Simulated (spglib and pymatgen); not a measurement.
## Rb2ZrO3 in Pnma

Space group Pnma (No. 62); a = 5.901 Å, b = 10.794 Å, c = 7.366 Å, α = β = γ = 90.00°

```tsv
atom	site	symmetry	x	y	z
Rb	8d	1	0.2576	0.0870	0.1083
Zr	4c	.m.	0.2346	0.2500	0.6622
O	8d	1	0.0092	0.6258	0.2407
O	4c	.m.	0.2034	0.2500	0.4036
```

Q: Do the factor-group analysis of the Γ-point phonons.

A: Point group mmm, 24 atoms in the primitive cell, 72 modes. Γ = 10Ag + 8B1g + 10B2g + 8B3g + 8Au + 10B1u + 8B2u + 10B3u. Acoustic: B1u + B2u + B3u. IR active: 9B1u + 7B2u + 9B3u. Raman active: 10Ag + 8B1g + 10B2g + 8B3g. Silent: 8Au. (Labels as in phonopy's character tables, standard setting.)

The structure is the DFT-relaxed one (GGA, GGA+U or r2SCAN) of Materials Project entry mp-1101461. Analysis: spglib and pymatgen, 0.01 Å.
